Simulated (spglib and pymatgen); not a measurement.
Space group I4/mmm (No. 139); a = 4.173 Å, b = 4.173 Å, c = 11.115 Å, α = 90.00°, β = 90.00°, γ = 90.00°

```
atom  site  symmetry       x       y       z
----  ----  --------  ------  ------  ------
Nd      2a     4/mmm  0.0000  0.0000  0.0000
Mn      4d      -4m2  0.0000  0.5000  0.2500
Ge      4e       4mm  0.0000  0.0000  0.3852
```

Question: What layers does a cut along (100) meet, and what is the surface unit cell?

Answer: Surface mesh 4.173 Å × 11.115 Å, angle 90.0°, area 46.39 Å². The stacking repeats (up to a lateral shift) every 2.087 Å. Layers (atoms within 0.1 Å grouped), per mesh:

```json
[
 {"layer": "1", "height (Å)": "0.00", "atoms": "Ge2 Mn2 Nd", "gap to next (Å)": "2.09"}
]
```

Coordinates from mp-21420 of the Materials Project (computed, not measured). By spglib and pymatgen, symprec 0.01 Å.
